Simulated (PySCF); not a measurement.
Isomers of C3H4O2. Gas-phase values, no solvent. One relaxed conformer stands for each flexible species; it need not be the lowest. Strings in code marks are SMILES.

All values below come from B3LYP-D3(BJ)/def2-TZVP (PySCF). All candidates: neutral, multiplicity 1. B3LYP has the VWN-RPA correlation part, as in Gaussian. Excitations are Tamm–Dancoff values on a coarser integration grid. The basis has no diffuse functions, so Rydberg states are missing or too high.

| Item | Result |
|---|---|
| HOMO–LUMO gap | 6.78 eV |
| S1 excitation (TDA) | 5.55 eV |
| LUMO | -0.33 eV |

### Question
Name which member has these values.
A. `O=C/C=C\O` (O–C–C–C torsion 0°, C–C–O–H torsion 0°)
B. `O=CCC=O` (O–C–C–C torsion -70°, C–C–C–O torsion -126°)
C. `OCC1=CO1`
D. `OC1(O)C=C1` (H–O–C–O torsion -53°, O–C–O–H torsion -53°)

### Answer
D, `OC1(O)C=C1` (H–O–C–O torsion -53°, O–C–O–H torsion -53°). The others give `O=C/C=C\O` (O–C–C–C torsion 0°, C–C–O–H torsion 0°): 5.25 eV, 3.97 eV, -2.03 eV; `OCC1=CO1`: 5.30 eV, 3.56 eV, -0.56 eV; `O=CCC=O` (O–C–C–C torsion -70°, C–C–C–O torsion -126°): 5.48 eV, 3.99 eV, -2.02 eV
